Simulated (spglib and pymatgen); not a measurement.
Yb7In(CoGe3)4: tetragonal, a = 10.3371 Å, b = 10.3371 Å, c = 4.2976 Å, α = 90.00°, β = 90.00°, γ = 90.00°.

Question: Compute d for (-1 3 2) and (3 -1 3) and their interplanar angle.

Answer: d(-1 3 2) = 1.796 Å, d(3 -1 3) = 1.312 Å, angle between normals 50.7°; both lie in the zone [11 9 -8].

Question: Give the spacings of the planes (2 3 -1) and (3 -2 -1) and the angle between them.

Answer: d(2 3 -1) = 2.385 Å, d(3 -2 -1) = 2.385 Å, angle between normals 72.1°; both lie in the zone [-5 -1 -13].

Question: Give the spacings of the planes (3 3 -1) and (011) and the angle between them.

Answer: d(3 3 -1) = 2.120 Å, d(011) = 3.968 Å, angle between normals 102.7°; both lie in the zone [4 -3 3].

The structure is the DFT-relaxed one (GGA, GGA+U or r2SCAN) of Materials Project entry mp-641845. Worked out with spglib and pymatgen to 0.01 Å.
